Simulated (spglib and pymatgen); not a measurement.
This cell was written in a non-standard basis with a shifted origin.

```
CELL_PARAMETERS angstrom
      4.61946     1.27411     3.24168
    -13.49278     6.15196    -3.29551
     -1.12394     1.05803     3.90349
ATOMIC_POSITIONS crystal
  Ce 0.75322 0.84138 0.71570
  Ce 0.25322 0.34138 0.71570
  Ru 0.92372 0.67087 0.71570
  Ru 0.42372 0.17087 0.71570
  Si 0.54164 0.05296 0.71570
  Si 0.36995 0.22464 0.21570
  Si 0.04164 0.55296 0.71570
  Si 0.61995 0.97464 0.21570
  Si 0.86995 0.72464 0.21570
  Si 0.11995 0.47464 0.21570
```

Q: Find the space group, the conventional cell and the occupied Wyckoff positions.

A: Tetragonal, point group 4mm, Pearson symbol tI10; the primitive cell holds 5 atoms. Sites, in one of the equivalent choices of origin:

Space group I4mm (No. 107); a = 4.1976 Å, b = 4.1976 Å, c = 9.9320 Å, α = 90.00°, β = 90.00°, γ = 90.00°

| atom | site | symmetry | x | y | z |
|---|---|---|---|---|---|
| Ce | 2a | 4mm | 0.0000 | 0.0000 | 0.4240 |
| Si | 4b | 2mm. | 0.0000 | 0.5000 | 0.1575 |
| Si | 2a | 4mm | 0.0000 | 0.0000 | 0.0009 |
| Ru | 2a | 4mm | 0.0000 | 0.0000 | 0.7650 |

Structure: Materials Project mp-13120, relaxed with DFT. Analysis: spglib and pymatgen, 0.01 Å.
